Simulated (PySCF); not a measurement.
A structure optimised at ωB97X-D3(BJ)/def2-SVP, used in a PySCF frequency run:

```xyz
13

Al    -1.5183     0.0346     0.0000
H     -2.3101     0.1757     1.3744
H     -2.3101     0.1757    -1.3744
C      0.4104    -0.3646     0.0000
C      1.1272     0.1150     1.2723
C      1.1272     0.1150    -1.2723
H      0.4455    -1.4757     0.0000
H      2.1819    -0.2142     1.2934
H      1.1361     1.2172     1.3397
H      0.6437    -0.2615     2.1888
H      0.6437    -0.2615    -2.1888
H      2.1819    -0.2142    -1.2934
H      1.1361     1.2172    -1.3397
```
Charge 0, spin multiplicity 1.

Write its SMILES, formula and point group.

C[CH](C)[AlH2], C3H9Al, Cs

What are its rotational constants (standard atomic weights)?

7.5700, 4.0179, 2.8439 GHz
